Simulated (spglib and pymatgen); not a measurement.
## CaAs2F12: a form to analyse

```cif
data_As2CaF12
_chemical_formula_sum 'Ca1 As2 F12'
_space_group_name_H-M_alt 'P-4m2'
_space_group_IT_number 115
_space_group_name_Hall 'P -4 -2'
_cell_length_a 5.33801
_cell_length_b 5.33801
_cell_length_c 7.53197
_cell_angle_alpha 90.000
_cell_angle_beta 90.000
_cell_angle_gamma 90.000
loop_
_atom_site_label
_atom_site_type_symbol
_atom_site_symmetry_multiplicity
_atom_site_Wyckoff_symbol
_atom_site_fract_x
_atom_site_fract_y
_atom_site_fract_z
_atom_site_occupancy
Ca1 Ca 1 a 0.00000 0.00000 0.00000 1
As1 As 2 g 0.00000 0.50000 0.24905 1
F1 F 8 l 0.22491 0.26323 0.23183 1
F2 F 2 g 0.00000 0.50000 0.47393 1
F3 F 2 g 0.00000 0.50000 0.01092 1
```

Question: List the strongest reflections for Cu Kα radiation (λ = 1.54184 Å).

Answer: Simulated powder pattern, Cu Kα, λ = 1.54184 Å (kinematic, ideal powder, no thermal factors, no anomalous dispersion; the 30 strongest lines at most, above 1 %, up to 2θ = 90°):

```json
[
 {"2θ (°)": "11.75", "I/Imax (%)": "11", "hkl": "(001)"},
 {"2θ (°)": "16.61", "I/Imax (%)": "5.7", "hkl": "(100)"},
 {"2θ (°)": "20.39", "I/Imax (%)": "100", "hkl": "(101)"},
 {"2θ (°)": "23.57", "I/Imax (%)": "38", "hkl": "(110)"},
 {"2θ (°)": "23.62", "I/Imax (%)": "18", "hkl": "(002)"},
 {"2θ (°)": "26.41", "I/Imax (%)": "2.5", "hkl": "(111)"},
 {"2θ (°)": "33.58", "I/Imax (%)": "5.8", "hkl": "(200)"},
 {"2θ (°)": "33.62", "I/Imax (%)": "11", "hkl": "(112)"},
 {"2θ (°)": "39.60", "I/Imax (%)": "22", "hkl": "(211)"},
 {"2θ (°)": "39.67", "I/Imax (%)": "11", "hkl": "(103)"},
 {"2θ (°)": "41.47", "I/Imax (%)": "4.7", "hkl": "(202)"},
 {"2θ (°)": "48.22", "I/Imax (%)": "23", "hkl": "(220)"},
 {"2θ (°)": "48.34", "I/Imax (%)": "10", "hkl": "(004)"},
 {"2θ (°)": "49.87", "I/Imax (%)": "1.9", "hkl": "(203)"},
 {"2θ (°)": "52.87", "I/Imax (%)": "3.0", "hkl": "(301)"},
 {"2θ (°)": "52.93", "I/Imax (%)": "6.3", "hkl": "(213)"},
 {"2θ (°)": "54.35", "I/Imax (%)": "6.2", "hkl": "(310)"},
 {"2θ (°)": "54.38", "I/Imax (%)": "5.8", "hkl": "(222)"},
 {"2θ (°)": "54.46", "I/Imax (%)": "6.0", "hkl": "(114)"},
 {"2θ (°)": "60.06", "I/Imax (%)": "4.4", "hkl": "(312)"},
 {"2θ (°)": "60.14", "I/Imax (%)": "2.7", "hkl": "(204)"},
 {"2θ (°)": "64.10", "I/Imax (%)": "10", "hkl": "(321)"},
 {"2θ (°)": "64.25", "I/Imax (%)": "4.9", "hkl": "(105)"},
 {"2θ (°)": "70.58", "I/Imax (%)": "5.7", "hkl": "(400)"},
 {"2θ (°)": "70.67", "I/Imax (%)": "11", "hkl": "(224)"},
 {"2θ (°)": "74.34", "I/Imax (%)": "4.8", "hkl": "(411)"},
 {"2θ (°)": "74.39", "I/Imax (%)": "4.7", "hkl": "(323)"},
 {"2θ (°)": "74.48", "I/Imax (%)": "4.8", "hkl": "(215)"},
 {"2θ (°)": "75.66", "I/Imax (%)": "3.9", "hkl": "(314)"},
 {"2θ (°)": "84.13", "I/Imax (%)": "2.5", "hkl": "(413)"}
]
```

The structure is the DFT-relaxed one (GGA, GGA+U or r2SCAN) of Materials Project entry mp-1213993. (spglib and pymatgen; tolerance 0.01 Å.)
